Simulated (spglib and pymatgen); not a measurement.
```yaml
crystal:
  lattice:
    - [5.60464, -1.69256, 0.00000]
    - [5.60464, 1.69256, 0.00000]
    - [-2.17985, 0.00000, 5.52954]
  atoms:
    - { symbol: Ce, position: [0.14303, 0.14303, 0.44468] }
    - { symbol: Ce, position: [0.85697, 0.85697, 0.55532] }
    - { symbol: Mg, position: [0.37100, 0.37100, 0.06581] }
    - { symbol: Mg, position: [0.62900, 0.62900, 0.93419] }
```

Compute the reciprocal basis b1, b2, b3 (a_i·b_j = 2π δ_ij).

rows in 1/Å:
```
 0.5605  -1.8561   0.2210
 0.5605   1.8561   0.2210
 0.0000   0.0000   1.1363
```

Zone volume 2.364 Å⁻³.

Reduce the Γ-centred 10×10×6 Monkhorst–Pack mesh by symmetry and time reversal: how many points are left?

172 of 600.

The structure is the DFT-relaxed one (GGA, GGA+U or r2SCAN) of Materials Project entry mp-1038816. Worked out with spglib and pymatgen to 0.01 Å.
